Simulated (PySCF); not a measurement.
Computed IR spectrum (relative IR intensity) of a molecule C2H5FO2Si. Geometry: B3LYP-D3(BJ)/def2-SVP. The values are those of a single conformer. Calculation: B3LYP-D3(BJ)/def2-SVP in PySCF. Frequencies are harmonic and unscaled.

Lines under 2 % of the strongest are left out, and lines within 2 cm⁻¹ are merged.

| ν (cm⁻¹) | relative intensity |
|---|---|
| 126 | 2.4 |
| 242 | 3.2 |
| 420 | 20 |
| 492 | 19 |
| 666 | 10 |
| 698 | 61 |
| 721 | 15 |
| 767 | 5.9 |
| 772 | 22 |
| 841 | 8.6 |
| 887 | 72 |
| 936 | 84 |
| 1175 | 95 |
| 1275 | 14 |
| 1341 | 15 |
| 1427 | 2.7 |
| 1803 | 100 |
| 2260 | 51 |
| 3670 | 19 |

Q: Which structure fits?
A. O=C[C@@H](F)[SiH2]O
B. C[Si@H](F)C(=O)O
C. F[Si@H]1COCO1
D. C=C[Si](O)(O)F

A: B, C[Si@H](F)C(=O)O
